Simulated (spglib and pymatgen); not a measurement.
## Lu4Ge6Os7: one structure

Space group Im-3m (No. 229); a = 8.249 Å, b = 8.249 Å, c = 8.249 Å, α = 90.00°, β = 90.00°, γ = 90.00°

```json
[
 {"atom": "Lu", "site": "8c", "symmetry": ".-3m", "x": "0.2500", "y": "0.2500", "z": "0.2500"},
 {"atom": "Ge", "site": "12e", "symmetry": "4m.m", "x": "0.0000", "y": "0.0000", "z": "0.3096"},
 {"atom": "Os", "site": "12d", "symmetry": "-4m.2", "x": "0.0000", "y": "0.2500", "z": "0.5000"},
 {"atom": "Os", "site": "2a", "symmetry": "m-3m", "x": "0.0000", "y": "0.0000", "z": "0.0000"}
]
```

### Question
List the spots of the zero-order Laue zone for the beam along [010].

### Answer
one of each Friedel pair, out to 0.73 1/Å (kinematic intensities, thin crystal, no double diffraction; above 0.5 % of the strongest):

| hkl | g (1/Å) | d (Å) | I (%) |
|---|---|---|---|
| 101 | 0.171 | 5.833 | 0.8 |
| 1 0 -1 | 0.171 | 5.833 | 0.8 |
| 202 | 0.343 | 2.916 | 4.9 |
| 2 0 -2 | 0.343 | 2.916 | 4.9 |
| 400 | 0.485 | 2.062 | 100 |
| 004 | 0.485 | 2.062 | 100 |
| 303 | 0.514 | 1.944 | 2.1 |
| 3 0 -3 | 0.514 | 1.944 | 2.1 |
| 501 | 0.618 | 1.618 | 0.7 |
| 5 0 -1 | 0.618 | 1.618 | 0.7 |
| 105 | 0.618 | 1.618 | 0.7 |
| 1 0 -5 | 0.618 | 1.618 | 0.7 |
| 404 | 0.686 | 1.458 | 46 |
| 4 0 -4 | 0.686 | 1.458 | 46 |
| 600 | 0.727 | 1.375 | 1.0 |
| 006 | 0.727 | 1.375 | 1.0 |

The structure is the DFT-relaxed one (GGA, GGA+U or r2SCAN) of Materials Project entry mp-1188811. By spglib and pymatgen, symprec 0.01 Å.
